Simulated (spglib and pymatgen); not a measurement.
Pr2MgCu2: a form to analyse

The cell below is in an arbitrary setting: basis, origin, orientation and order of atoms are not standard.

```cif
data_Cu4Mg2Pr4
_chemical_formula_sum 'Cu4 Mg2 Pr4'
_space_group_name_H-M_alt 'P 1'
_space_group_IT_number 1
_cell_length_a 7.85639
_cell_length_b 11.11061
_cell_length_c 3.83735
_cell_angle_alpha 90.000
_cell_angle_beta 90.000
_cell_angle_gamma 45.000
loop_
_space_group_symop_operation_xyz
  'x, y, z'
loop_
_atom_site_label
_atom_site_type_symbol
_atom_site_fract_x
_atom_site_fract_y
_atom_site_fract_z
_atom_site_occupancy
Cu1 Cu 0.30529 0.97297 0.88405 1
Cu2 Cu 0.30529 0.73145 0.88405 1
Cu3 Cu 0.06377 0.47297 0.88405 1
Cu4 Cu 0.54681 0.23145 0.88405 1
Mg1 Mg 0.80529 0.85221 0.88405 1
Mg2 Mg 0.80529 0.35221 0.88405 1
Pr1 Pr 0.30529 0.18153 0.38405 1
Pr2 Pr 0.64665 0.68153 0.38405 1
Pr3 Pr 0.96393 0.02289 0.38405 1
Pr4 Pr 0.30529 0.52289 0.38405 1
```

Problem. What is the symmetry of this crystal? Give space group, standard cell and sites.

Solution. Tetragonal, point group 4/mmm, Pearson symbol tP10; the primitive cell holds 10 atoms. Sites, in one of the equivalent choices of origin:

Space group P4/mbm (No. 127); a = b = 7.856 Å, c = 3.837 Å, α = β = γ = 90.00°

```
atom  site  symmetry       x       y       z
----  ----  --------  ------  ------  ------
Pr      4h      m.2m  0.1707  0.3293  0.5000
Mg      2a     4/m..  0.0000  0.0000  0.0000
Cu      4g      m.2m  0.3792  0.1208  0.0000
```

Structure: Materials Project mp-1205577, relaxed with DFT. Worked out with spglib and pymatgen to 0.01 Å.
